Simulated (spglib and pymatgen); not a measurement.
# ZnCrO$_{4}$ in Cmcm

Space group Cmcm (No. 63); a = 5.5092 Å, b = 8.2910 Å, c = 6.2886 Å, α = β = γ = 90.00°

```
atom  site  symmetry       x       y       z
----  ----  --------  ------  ------  ------
Zn      4a     2/m..  0.0000  0.0000  0.0000
Cr      4c       m2m  0.0000  0.3586  0.2500
O       8g       ..m  0.2523  0.4740  0.2500
O       8f       m..  0.0000  0.2456  0.0402
```

Generate every atomic position in the conventional cell.

24 atoms, in fractional coordinates:

```tsv
atom	x	y	z
Zn	0.0000	0.0000	0.0000
Zn	0.0000	0.0000	0.5000
Zn	0.5000	0.5000	0.0000
Zn	0.5000	0.5000	0.5000
Cr	0.0000	0.3586	0.2500
Cr	0.0000	0.6414	0.7500
Cr	0.5000	0.1414	0.7500
Cr	0.5000	0.8586	0.2500
O	0.2477	0.0260	0.7500
O	0.2477	0.9740	0.2500
O	0.2523	0.4740	0.2500
O	0.2523	0.5260	0.7500
O	0.7477	0.4740	0.2500
O	0.7477	0.5260	0.7500
O	0.7523	0.0260	0.7500
O	0.7523	0.9740	0.2500
O	0.0000	0.2456	0.0402
O	0.0000	0.2456	0.4598
O	0.0000	0.7544	0.5402
O	0.0000	0.7544	0.9598
O	0.5000	0.2544	0.5402
O	0.5000	0.2544	0.9598
O	0.5000	0.7456	0.0402
O	0.5000	0.7456	0.4598
```

Structure: Materials Project mp-755896, relaxed with DFT. By spglib and pymatgen, symprec 0.01 Å.
